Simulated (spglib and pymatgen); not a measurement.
Simulated powder pattern, Co Kα, λ = 1.79026 Å (kinematic, ideal powder, no thermal factors, no anomalous dispersion; the 14 strongest lines at most, above 1 %, up to 2θ = 90°):

```csv
2θ (°),I/Imax (%)
12.04,16
20.93,12
29.77,5.6
32.22,31
34.51,100
40.71,17
49.61,69
60.40,4.0
61.84,23
66.05,12
71.46,10
72.78,10
83.11,28
86.91,4.2
```

Task: Pick the candidate that matches the pattern.
(A) Ba2P7Br, P2₁/m (No. 11), a = 6.3806 Å, b = 6.9460 Å, c = 11.9993 Å, α = γ = 90.00°, β = 95.87°
(B) La5Bi3Br, P6₃/mcm (No. 193), a = b = 9.8321 Å, c = 6.8591 Å, α = β = 90.00°, γ = 120.00°
(C) La5Sb3Br, P6₃/mcm (No. 193), a = b = 9.6699 Å, c = 6.8194 Å, α = β = 90.00°, γ = 120.00°
(D) La3PBr3, I4₁32 (No. 214), a = b = c = 12.0698 Å, α = β = γ = 90.00°

Result: D, La3PBr3, I4₁32 (No. 214), a = b = c = 12.0698 Å, α = β = γ = 90.00°

Other candidates: Ba2P7Br, DFT-relaxed, Materials Project mp-1105535; La5Bi3Br, DFT-relaxed, Materials Project mp-30212; La5Sb3Br, DFT-relaxed, Materials Project mp-29684.

The structure is the DFT-relaxed one (GGA, GGA+U or r2SCAN) of Materials Project entry mp-1210981. By spglib and pymatgen, symprec 0.01 Å.
